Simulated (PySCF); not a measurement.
Gas-phase reaction: (CH3)3Si + C2H4 = H3SiCCH + 3 CH3

Energies from PySCF, thermal terms from the rigid-rotor harmonic-oscillator model, ideal gas at 1 bar. † marks an energy on the PBE0/def2-TZVP geometry and frequencies; other levels use their own. CCSD(T) freezes the core. 6-31G* has spherical d functions here. Open shells (unrestricted): (CH3)3Si (multiplicity 2), CH3 (multiplicity 2); the rest are closed-shell singlets. B3LYP is the form with VWN-RPA correlation. (CH3)3Si: computed as isolated molecules; such fragments, hydroxides, amides, oligomers or adducts are transient or little studied in the gas. CCSD(T) isn't extrapolated to the basis-set limit. The harmonic model lacks anharmonicity and excited electronic states, which grow with temperature; levels with a mode under 35 cm⁻¹ are left out. Internal rotation in (CH3)3Si is treated as a harmonic vibration of one conformer, which makes the entropy rough.

ΔH° and ΔS° at 298 K: B3LYP/6-31G* 581 kJ, 297 J/K; BLYP/def2-TZVP† 539 kJ, 296 J/K; CCSD(T)/def2-SVP† 571 kJ, 296 J/K.

Problem. With the heat capacities included, give log10 K (1 bar) at 600, 1000, 1600, 2000, 2500 K from B3LYP/6-31G*, BLYP/def2-TZVP†, CCSD(T)/def2-SVP†.

Solution. 
| T (K) | B3LYP/6-31G* | BLYP/def2-TZVP† | CCSD(T)/def2-SVP† |
|---|---|---|---|
| 600 | -34.8 | -31.3 | -34.0 |
| 1000 | -14.3 | -12.3 | -13.9 |
| 1600 | -3.0 | -1.8 | -2.8 |
| 2000 | 0.7 | 1.7 | 0.8 |
| 2500 | 3.7 | 4.3 | 3.7 |
